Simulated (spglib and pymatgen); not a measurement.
Space group Pm-3m (No. 221); a = 4.073 Å, b = 4.073 Å, c = 4.073 Å, α = 90.00°, β = 90.00°, γ = 90.00°

```json
[
 {"atom": "Zn", "site": "1b", "symmetry": "m-3m", "x": "0.5000", "y": "0.5000", "z": "0.5000"},
 {"atom": "Ag", "site": "1a", "symmetry": "m-3m", "x": "0.0000", "y": "0.0000", "z": "0.0000"},
 {"atom": "F", "site": "3c", "symmetry": "4/mm.m", "x": "0.0000", "y": "0.5000", "z": "0.5000"}
]
```

All Ag atoms are moved by 0.15 Å along [110], the rest is kept.

Problem. Give the symmetry of the changed crystal and its independent sites.

Solution. Orthorhombic, point group mm2 (order 4, from 48), Pearson symbol oS10. (No energy is implied.) Sites in one of the equivalent settings:

Space group Amm2 (No. 38); a = 4.0731 Å, b = c = 5.7602 Å, α = β = γ = 90.00°

```tsv
atom	site	symmetry	x	y	z
Zn	2b	mm2	0.5000	0.0000	0.5000
Ag	2a	mm2	0.0000	0.0000	0.0260
F	4e	m..	0.5000	0.2500	0.2500
F	2a	mm2	0.0000	0.0000	0.5000
```

The structure is the DFT-relaxed one (GGA, GGA+U or r2SCAN) of Materials Project entry mp-14099. Analysis: spglib and pymatgen, 0.01 Å.
